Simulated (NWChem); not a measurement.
|  | SMILES | formula | geometry optimised at |
|---|---|---|---|
| A | F[Si]Cl | SiClF, singlet | PBE-D3(BJ)/def2-SVP |
| B | C([SiH3])(F)=C | C2H5FSi | PBE-D3(BJ)/def2-SVP |
| C | F/C=C\C(F)F | C3H3F3 | B3LYP/6-31G* (spherical d) |
| D | CB1COC1=O | C3H5BO2 | PBE-D3(BJ)/def2-SVP |

Problem. Rank by dipole moment, lowest first, as NWChem gives it at M06-2X/6-31G*. Flexible species stand in one conformer each, which need not be the lowest.

Solution. B (1.33 D), A (1.70 D), C (2.24 D), D (4.76 D)
